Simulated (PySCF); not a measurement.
Gas-phase reaction: 5 (CH3)2SiCl2 → 5 CH3SiHCl2 + C3H7 (i-propyl) + C2H3 (vinyl)

Method: PySCF energies (xtb for GFN2) plus ideal-gas RRHO corrections (1 bar). † marks an energy on the PBE0/def2-TZVP geometry and frequencies; other levels use their own. 6-31G* has spherical d functions here. Open shells (unrestricted): C3H7 (i-propyl) (multiplicity 2), C2H3 (vinyl) (multiplicity 2); the rest are closed-shell singlets. GFN2 has no spin-polarisation term. B3LYP is the form with VWN-RPA correlation.

```
level               ΔH°(298 K), kJ
------------------  --------------
B3LYP/6-31G*                   699
BLYP/def2-TZVP†                646
GFN2-xTB                       455
PBE/def2-TZVP†                 720
PBE0/def2-SVP†                   ?
r2SCAN/def2-TZVP†                ?
ωB97M-V/def2-TZVP†               ?
```

Problem. Complete the blanks.

Solution. 
- PBE0/def2-SVP†, ΔH°(298 K), kJ: 743
- r2SCAN/def2-TZVP†, ΔH°(298 K), kJ: 729
- ωB97M-V/def2-TZVP†, ΔH°(298 K), kJ: 771
